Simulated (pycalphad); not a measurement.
# Effect of Al content in Ta-Al

All values are pycalphad results on the COST 507 light-alloy database (1999) (1 atm), not direct measurements. No gas phase is included, though pure Al would boil below 2639 °C. The data set is of 1999 and partly superseded. Amounts are mole fractions of atoms.

| alloy | liquidus (°C) | first solid | solidus (°C) | phases at 1027 °C |
|---|---|---|---|---|
| Ta-18.8Al (at.%) | 2639 | BCC_A2 | 1997 | SIGMA 0.67, BCC_A2 0.33 |
| Ta-28.2Al (at.%) | 2337 | BCC_A2 | 1973 | SIGMA 1.00 |
| Ta-37.6Al (at.%) | 1970 | SIGMA | 1644 | SIGMA 1.00 |
| Ta-56.4Al (at.%) | 1552 | AL3TA2_H | 1547 | AL3TA2_L 0.80, SIGMA 0.20 |

Database names, with the compositions (at.%) that they take in these runs: SIGMA: Ta 57-73 Al 27-43; AL3TA2_H: Al 60 Ta 40; AL3TA2_L: Al 60 Ta 40. BCC_A2 is bcc.
